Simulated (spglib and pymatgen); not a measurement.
Space group Pnma (No. 62); a = 6.664 Å, b = 5.151 Å, c = 12.955 Å, α = β = γ = 90.00°

| atom | site | symmetry | x | y | z |
|---|---|---|---|---|---|
| Ag | 4c | .m. | 0.2633 | 0.2500 | 0.0325 |
| Ag | 4c | .m. | 0.1463 | 0.7500 | 0.2518 |
| N | 4c | .m. | 0.3578 | 0.2500 | 0.3530 |
| Cl | 4c | .m. | 0.1035 | 0.2500 | 0.5915 |
| O | 4c | .m. | 0.2091 | 0.2500 | 0.2922 |
| O | 8d | 1 | 0.4340 | 0.0368 | 0.3836 |

Question: Decompose the zone-centre vibrations into irreducible representations and say which are IR or Raman active.

Answer: Point group mmm, 28 atoms in the primitive cell, 84 modes. Γ = 13Ag + 8B1g + 13B2g + 8B3g + 8Au + 13B1u + 8B2u + 13B3u. Acoustic: B1u + B2u + B3u. IR active: 12B1u + 7B2u + 12B3u. Raman active: 13Ag + 8B1g + 13B2g + 8B3g. Silent: 8Au. (Labels as in phonopy's character tables, standard setting.)

Question: Can this crystal be polar, piezoelectric or chiral, and how many independent tensor components has it?

Answer: 
| Quantity | Value |
|---|---|
| Point group | mmm |
| Centre of inversion | yes |
| Chiral (Sohncke) group | no |
| Spontaneous polarisation | forbidden |
| Dielectric tensor | 3 independent; non-zero ε11, ε22, ε33 |
| Piezoelectric tensor | all zero |
| Elastic tensor | 9 independent; non-zero C11, C12, C13, C22, C23, C33, C44, C55, C66 |

(Cartesian frame: a along x, b in the xy plane; Voigt indices.)

The structure is the DFT-relaxed one (GGA, GGA+U or r2SCAN) of Materials Project entry mp-557303. (spglib and pymatgen; tolerance 0.01 Å.)
